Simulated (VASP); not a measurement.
# Shielding tensors and field gradients of CdF2

Wanted: the shieldings and field gradients at the nuclei of CdF2. The cell is of the fluorite type, one of the forms listed for this formula, which need not be the common one. The start is a cell from a database of measured crystal structures.

Program: VASP 6.6.1. Level of theory: PBE; plane waves and PAW (Cd, F), in the first sound run; inputs show where later runs differ. Results are calculated unless marked as measured.

Most raw output is cut from this account.

### Step 1. The structure

The structure is cubic, space group Fm-3m (No. 225). Conventional cell: a = 5.388 Å, b = 5.388 Å, c = 5.388 Å, α = 90.00°, β = 90.00°, γ = 90.00°. Nearest to Cd lie 8 F at 2.33 Å. F has 4 Cd at 2.33 Å nearest. Farther neighbours and most contacts between anions are not listed.

### Step 2. Ground state

The next steps need an insulator, so the gap is checked first.

Contents of INCAR:

```
SYSTEM = CdF2
PREC = Accurate
ENCUT = 520
EDIFF = 1E-07
NELM = 100
ISMEAR = 0
SIGMA = 0.01
LREAL = .FALSE.
ALGO = Normal
GGA = PE
NBANDS = 19
LORBIT = 11
LWAVE = .FALSE.
LCHARG = .FALSE.
KPAR = 2
```

Contents of POSCAR:

```
CdF2
1.0
    0.0000000000      2.6940000000      2.6940000000
    2.6940000000      0.0000000000      2.6940000000
    2.6940000000      2.6940000000      0.0000000000
Cd F
1 2
Direct
    0.0000000000      0.0000000000      0.0000000000
    0.7500000000      0.7500000000      0.7500000000
    0.2500000000      0.2500000000      0.2500000000
```

Contents of KPOINTS:

```
Automatic mesh
0
Gamma
6 6 6
0 0 0
```

PAW data sets: Cd and F (PBE family, release 64).

Run with:

```console
mpirun -np 2 vasp_std
```

The job ended after 12 s (2 MPI ranks of AMD EPYC 7R43, shared host; peak memory 0.24 GiB).

The gap is read on the k-mesh alone, so it is an upper bound where the band edges lie off the mesh.

Numbers from this step:

| Item | Value |
| --- | --- |
| free energy (TOTEN) | -10.86 eV |
| Fermi energy | -1.262 eV |
| pressure | 6.192 GPa |
| gap on the k-mesh | 3.087 eV |
| least direct gap on the k-mesh | 3.567 eV |

The cell has a gap of 3.09 eV on this mesh and a pressure of +6.2 GPa, which holds the misfit of the given cell and coordinates with this functional, and any error of cutoff, mesh and data sets. Spin-orbit coupling is left out, which can shift or reorder these edges.

### Step 3. Shielding tensors

This step: chemical shifts by linear response (GIPAW), PBE; plane waves and PAW (Cd, F) (VASP 6.6.1).

LCHIMAG computes the induced currents by linear response. It needs tightly converged orbitals and a cutoff well above the default; LEFG adds the field gradients at no cost.

Contents of INCAR:

```
SYSTEM = CdF2
PREC = Accurate
ENCUT = 560
EDIFF = 1E-09
NELM = 100
ISMEAR = 0
SIGMA = 0.01
LREAL = .FALSE.
ALGO = Normal
GGA = PE
NBANDS = 19
LWAVE = .FALSE.
LCHARG = .FALSE.
KPAR = 2
LCHIMAG = .TRUE.
LEFG = .TRUE.
DQ = 0.001
ICHIBARE = 1
LNMR_SYM_RED = .TRUE.
```

POSCAR is that of step 2.

Contents of KPOINTS:

```
Automatic mesh
0
Gamma
8 8 8
0 0 0
```

Run with:

```console
mpirun -np 2 vasp_std
```

Run time: 7.1 min. Hardware: 2 MPI ranks; peak memory 0.47 GiB; 14 min of CPU time.

This step gave:

* Fermi energy: -1.236 eV
* pressure: 6.185 GPa
* gap on the k-mesh: 3.068 eV

Valence and core; the G = 0 term is that of a spherical sample. NMR shielding, by row:

| atom | isotropic shielding (ppm) | span (ppm) | skew | isotropic shielding without the G = 0 term (ppm) |
| --- | --- | --- | --- | --- |
| Cd1 | 3965 | 0 | - | 3952 |
| F2 | 347.2 | 0 | - | 334.6 |
| F3 | 347.2 | 0 | - | 334.6 |

Ordered as |Vzz| ≥ |Vxx| ≥ |Vyy|, the program's way. Electric field gradients, by row:

| atom | Vxx (V/Å²) | Vyy (V/Å²) | Vzz (V/Å²) | asymmetry |
| --- | --- | --- | --- | --- |
| Cd1 | -0.001 | -0.001 | 0.003 | - |
| F2 | 0.004 | 0.004 | -0.008 | - |
| F3 | 0.004 | 0.004 | -0.008 | - |

### Step 4. Another functional, PAW release LDA 64

This step: chemical shifts by linear response (GIPAW), LDA; plane waves and PAW (Cd, F) (VASP 6.6.1).

The functional is changed, to see how much the shieldings depend on it.

Changes to INCAR since step 3:

```diff
@@ -9,3 +9,3 @@
 ALGO = Normal
-GGA = PE
+GGA = CA
 NBANDS = 19
```

POSCAR is that of step 3.

KPOINTS is that of step 3.

PAW data sets: Cd and F (LDA family, release 64).

Run with:

```console
mpirun -np 2 vasp_std
```

The job ended after 7 min (2 MPI ranks; peak memory 0.46 GiB; 14 min of CPU time).

This step gave:

| Item | Value |
| --- | --- |
| free energy (TOTEN) | -12.72 eV |
| Fermi energy | -1.608 eV |
| pressure | -4.749 GPa |
| gap on the k-mesh | 2.797 eV |
| least direct gap on the k-mesh | 3.278 eV |

Valence and core; the G = 0 term is that of a spherical sample. NMR shielding, by row:

| atom | isotropic shielding (ppm) | span (ppm) | skew | isotropic shielding without the G = 0 term (ppm) |
| --- | --- | --- | --- | --- |
| Cd1 | 3870 | 0 | - | 3857 |
| F2 | 330.2 | 0 | - | 317.5 |
| F3 | 330.2 | 0 | - | 317.5 |

Ordered as |Vzz| ≥ |Vxx| ≥ |Vyy|, the program's way. Electric field gradients, by row:

| atom | Vxx (V/Å²) | Vyy (V/Å²) | Vzz (V/Å²) | asymmetry |
| --- | --- | --- | --- | --- |
| Cd1 | -0.001 | -0.001 | 0.003 | - |
| F2 | 0.004 | 0.004 | -0.008 | - |
| F3 | 0.004 | 0.004 | -0.008 | - |

Against the first shielding run the largest change is -95.4 ppm, on Cd1.

### Step 5. Summary

This step: chemical shifts by linear response (GIPAW), PBE, LDA; plane waves and PAW (VASP 6.6.1).

Derived from the runs above.

Isotropic shieldings. Cost is wall time times ranks on a shared host. Shieldings by setting:

| run | ENCUT (eV) | k mesh | Cd1, Wyckoff letter a (ppm) | F2, Wyckoff letter c (ppm) | cost (core minutes) |
| --- | --- | --- | --- | --- | --- |
| first shielding run | 560 | 8x8x8 | 3965 | 347.2 | 14.24 |
| another functional | 560 | 8x8x8 | 3870 | 330.2 | 13.97 |

### Step 6. Results

```yaml
cd_isotropic_shielding: 3964.9 ppm
f_isotropic_shielding: 347.2 ppm
```

**Reading.** At PBE, in the first shielding run, the isotropic shieldings are Cd 3964.9 ppm; F 347.2 ppm. In the first shielding run all tensors are isotropic to 0.5 ppm, as the cubic site symmetry asks. In the undistorted cell the field gradients vanish by symmetry; what its table shows is numerical noise. Against the first shielding run, the one with another functional moves the shieldings by at most 95 ppm. Shifts were not obtained, since a shift is the shielding of a reference compound, computed alike, less these values. The G = 0 term is the part set by the sample's shape, taken here for a sphere. Spin-orbit effects on the shifts of and near heavy atoms are left out. No finer mesh was run, so convergence in it isn't shown. VASP's guide advises LASPH and NLSPLINE for shieldings, which this input doesn't set; the effect wasn't tested. The cell is of the fluorite type, one of the forms listed for this formula, which need not be the common one. The given cell is kept, although it stands at +6.2 GPa at PBE and ENCUT = 560 eV, which holds the mismatch of the given cell with this functional, any error of the entry itself and any basis-set error.

[Lines on the potential files, build, host, timing and source positions are cut from VASP's logs without a mark.]

[Logs are printed without paths, hosts, clocks, repeated set-up lines and the standing remarks that a program may print on its own settings, such as how far it seeks lower states.]

[Hosts, paths, dates, database ids (printed as entryN), source tags and the programs' standing remarks are cut or masked in the printed files.]
